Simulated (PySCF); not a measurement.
Gas-phase reaction: 2 SnCl₂ + 2 H ⇌ 2 SnHCl + Cl₂

Computed with PySCF (xtb for GFN2) and rigid-rotor harmonic-oscillator thermochemistry at 1 bar. † marks an energy on the PBE0/def2-TZVP geometry and frequencies; other levels use their own. MP2 freezes the core. Open shells (unrestricted): H (multiplicity 2); the rest are closed-shell singlets. GFN2 has no spin-polarisation term. B3LYP is the form with VWN-RPA correlation. Sn: scalar-relativistic def2 core potential, no spin-orbit coupling. SnHCl: computed as isolated molecules; such fragments, hydroxides, amides, oligomers or adducts are transient or little studied in the gas. MP2 isn't extrapolated to the basis-set limit.

```json
[
 {"level": "B3LYP/def2-TZVP†", "ΔH°(298 K), kJ": "…"},
 {"level": "BLYP/def2-TZVP†", "ΔH°(298 K), kJ": "17"},
 {"level": "GFN2-xTB", "ΔH°(298 K), kJ": "-134"},
 {"level": "M06-2X/def2-TZVP†", "ΔH°(298 K), kJ": "46"},
 {"level": "MP2/def2-TZVPP†", "ΔH°(298 K), kJ": "76"},
 {"level": "PBE/def2-TZVP†", "ΔH°(298 K), kJ": "…"},
 {"level": "PBE0/def2-SVP†", "ΔH°(298 K), kJ": "…"},
 {"level": "LDA/def2-TZVP†", "ΔH°(298 K), kJ": "…"}
]
```

### Question
Fill in the missing entries.

### Answer

- B3LYP/def2-TZVP†, ΔH°(298 K), kJ: 17
- PBE/def2-TZVP†, ΔH°(298 K), kJ: 37
- PBE0/def2-SVP†, ΔH°(298 K), kJ: 60
- LDA/def2-TZVP†, ΔH°(298 K), kJ: 0
